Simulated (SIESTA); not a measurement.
Band structure of MgGa2 (P6_3/mmc, 6 atoms in the cell).

```yaml
crystal:
  lattice:
    - [4.35235, 0.00000, 0.00000]
    - [-2.17618, 3.76925, 0.00000]
    - [0.00000, 0.00000, 7.01135]
  atoms:
    - { symbol: Mg, position: [0.00000, 0.00000, 0.75000] }
    - { symbol: Mg, position: [0.00000, 0.00000, 0.25000] }
    - { symbol: Ga, position: [0.66667, 0.33333, 0.55102] }
    - { symbol: Ga, position: [0.33333, 0.66667, 0.44898] }
    - { symbol: Ga, position: [0.33333, 0.66667, 0.05102] }
    - { symbol: Ga, position: [0.66667, 0.33333, 0.94898] }
```

Level of theory: SIESTA with GGA PBEsol, numerical atomic orbitals TZP, PseudoDojo PBEsol standard norm-conserving potentials (rewritten from UPF to PSML).

Settings: XC.functional = GGA; XC.authors = PBEsol; potentials = PseudoDojo PBEsol standard; PAO.BasisSize = TZP; PAO.EnergyShift = 0.005 Ry; MeshCutoff = 300 Ry; kgrid.MonkhorstPack = 7 7 4; OccupationFunction = FD; ElectronicTemperature = 1160.45 K; MaxSCFIterations = 150; SCF.Mixer.Method = Pulay; SCF.Mixer.Weight = 0.1; SCF.Mixer.History = 8; SCF.DM.Tolerance = 1.0E-04.

The starting cell comes from a database of computed structures (which also holds hypothetical and non-ambient phases and stackings), without a prior relaxation at this level. Its lattice was rescaled by a random factor within 2.5 % of one. Values carry the incompleteness of an atom-centred basis.

Levels in eV from the Fermi level, bands 33 to 38:
```
point     33     34     35     36     37     38
-----  -----  -----  -----  -----  -----  -----
Γ      -0.45   0.40   1.30   1.35   1.35   1.37
M      -3.78  -2.43  -2.42  -0.61  -0.53   1.03
K      -5.29  -3.08  -2.50  -2.50  -0.63   4.58
A       0.18   0.18   0.18   0.18   1.10   1.10
L      -1.73  -1.73  -1.48  -1.48  -0.04  -0.04
H      -4.53  -4.53  -0.52  -0.52   1.21   1.21
```

Bands cross the Fermi level along this path, so the cell is metallic at this level.

Higher empty bands are left out: an atom-centred basis made for the valence describes them poorly.
